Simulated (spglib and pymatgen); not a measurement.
Space group Pmma (No. 51); a = 17.0671 Å, b = 7.3667 Å, c = 7.2808 Å, α = 90.00°, β = 90.00°, γ = 90.00°

| atom | site | symmetry | x | y | z |
|---|---|---|---|---|---|
| Cs | 2f | mm2 | 0.2500 | 0.5000 | 0.5101 |
| Nb | 4i | .m. | 0.1383 | 0.0000 | 0.1187 |
| Nb | 4g | .2. | 0.0000 | 0.2061 | 0.0000 |
| Br | 4j | .m. | 0.5846 | 0.5000 | 0.1322 |
| Br | 4i | .m. | 0.5877 | 0.0000 | 0.2151 |
| Br | 8l | 1 | 0.0771 | 0.2526 | 0.3140 |
| Br | 2e | mm2 | 0.2500 | 0.0000 | 0.4047 |
| Br | 4k | m.. | 0.7500 | 0.2359 | 0.0107 |

All Nb atoms are moved by 0.15 Å along [010], the rest is kept.

**Question.** Which space group has the crystal after this change?

**Answer.** Orthorhombic, point group mm2 (order 4, from 8), Pearson symbol oP32. Geometry alone; nothing is said of energy. Sites in one of the equivalent settings:

Space group Pma2 (No. 28); a = 17.067 Å, b = 7.281 Å, c = 7.367 Å, α = β = γ = 90.00°

```csv
atom,site,symmetry,x,y,z
Cs,2c,m..,0.2500,0.5101,0.5000
Nb,4d,1,0.1383,0.1187,0.9796
Nb,2a,..2,0.0000,0.0000,0.1857
Nb,2a,..2,0.0000,0.0000,0.7735
Br,4d,1,0.5846,0.1322,0.5000
Br,4d,1,0.5877,0.2151,0.0000
Br,4d,1,0.0771,0.3140,0.7474
Br,4d,1,0.0771,0.3140,0.2526
Br,2c,m..,0.2500,0.4047,0.0000
Br,2c,m..,0.7500,0.0107,0.7641
Br,2c,m..,0.7500,0.0107,0.2359
```

The structure is the DFT-relaxed one (GGA, GGA+U or r2SCAN) of Materials Project entry mp-569853. By spglib and pymatgen, symprec 0.01 Å.
